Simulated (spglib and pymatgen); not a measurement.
Space group P2₁/c (No. 14); a = 5.797 Å, b = 3.524 Å, c = 5.534 Å, α = γ = 90.00°, β = 107.30°

```json
[
 {"atom": "Ag", "site": "2a", "symmetry": "-1", "x": "0.0000", "y": "0.0000", "z": "0.0000"},
 {"atom": "Ag", "site": "2d", "symmetry": "-1", "x": "0.5000", "y": "0.0000", "z": "0.5000"},
 {"atom": "O", "site": "4e", "symmetry": "1", "x": "0.7076", "y": "0.1659", "z": "0.2802"}
]
```

**Question.** Generate every atomic position in the conventional cell.

**Answer.** 8 atoms, in fractional coordinates:

```json
[
 {"atom": "Ag", "x": "0.0000", "y": "0.0000", "z": "0.0000"},
 {"atom": "Ag", "x": "0.0000", "y": "0.5000", "z": "0.5000"},
 {"atom": "Ag", "x": "0.5000", "y": "0.0000", "z": "0.5000"},
 {"atom": "Ag", "x": "0.5000", "y": "0.5000", "z": "0.0000"},
 {"atom": "O", "x": "0.2924", "y": "0.6659", "z": "0.2198"},
 {"atom": "O", "x": "0.2924", "y": "0.8341", "z": "0.7198"},
 {"atom": "O", "x": "0.7076", "y": "0.1659", "z": "0.2802"},
 {"atom": "O", "x": "0.7076", "y": "0.3341", "z": "0.7802"}
]
```

The structure is the DFT-relaxed one (GGA, GGA+U or r2SCAN) of Materials Project entry mp-1079720. By spglib and pymatgen, symprec 0.01 Å.
